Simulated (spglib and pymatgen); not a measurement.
```cif
data_Br4Cl2Nd2
_chemical_formula_sum 'Nd2 Br4 Cl2'
_space_group_name_H-M_alt 'Pm'
_space_group_IT_number 6
_space_group_name_Hall 'P -2y'
_cell_length_a 7.69526
_cell_length_b 4.34236
_cell_length_c 7.86080
_cell_angle_alpha 90.000
_cell_angle_beta 118.784
_cell_angle_gamma 90.000
loop_
_atom_site_label
_atom_site_type_symbol
_atom_site_symmetry_multiplicity
_atom_site_Wyckoff_symbol
_atom_site_fract_x
_atom_site_fract_y
_atom_site_fract_z
_atom_site_occupancy
Nd1 Nd 1 a 0.32730 0.00000 0.66690 1
Nd2 Nd 1 b 0.66480 0.50000 0.33750 1
Br1 Br 1 a 0.69660 0.00000 0.08380 1
Br2 Br 1 b 0.09180 0.50000 0.38090 1
Br3 Br 1 b 0.62250 0.50000 0.70640 1
Br4 Br 1 b 0.28130 0.50000 0.91520 1
Cl1 Cl 1 a 0.90750 0.00000 0.58950 1
Cl2 Cl 1 a 0.40830 0.00000 0.31990 1
```

Q: List the strongest reflections for Mo Kα radiation (λ = 0.71073 Å).

A: Simulated powder pattern, Mo Kα, λ = 0.71073 Å (kinematic, ideal powder, no thermal factors, no anomalous dispersion; the 30 strongest lines at most, above 1 %, up to 2θ = 45°):

| 2θ (°) | d (Å) | I/Imax (%) | hkl |
|---|---|---|---|
| 5.91 | 6.890 | 42 | (001) |
| 6.04 | 6.744 | 65 | (100) |
| 6.09 | 6.692 | 85 | (-1 0 1) |
| 10.30 | 3.960 | 19 | (101) |
| 11.10 | 3.674 | 19 | (011) |
| 11.20 | 3.643 | 40 | (-1 1 1) |
| 12.10 | 3.372 | 29 | (200) |
| 13.95 | 2.926 | 55 | (111) |
| 14.01 | 2.913 | 42 | (-1 1 2) |
| 14.18 | 2.880 | 46 | (-2 1 1) |
| 15.13 | 2.699 | 100 | (012) |
| 15.34 | 2.663 | 73 | (210) |
| 15.41 | 2.651 | 100 | (-2 1 2) |
| 15.79 | 2.587 | 24 | (-1 0 3) |
| 15.85 | 2.578 | 20 | (201) |
| 17.80 | 2.297 | 32 | (003) |
| 18.19 | 2.248 | 31 | (300) |
| 18.32 | 2.232 | 26 | (112) |
| 18.33 | 2.231 | 36 | (-3 0 3) |
| 18.40 | 2.222 | 39 | (-1 1 3) |
| 18.45 | 2.217 | 39 | (211) |
| 18.73 | 2.183 | 23 | (-3 1 1) |
| 18.78 | 2.178 | 33 | (-3 1 2) |
| 18.84 | 2.171 | 67 | (020) |
| 26.04 | 1.578 | 30 | (023)+(203) |
| 26.30 | 1.562 | 22 | (320) |
| 26.41 | 1.556 | 25 | (-3 2 3) |
| 27.74 | 1.483 | 30 | (213) |
| 28.10 | 1.464 | 31 | (-3 1 5) |
| 28.50 | 1.444 | 28 | (-5 1 2) |

Coordinates from mp-1220195 of the Materials Project (computed, not measured). Analysis: spglib and pymatgen, 0.01 Å.
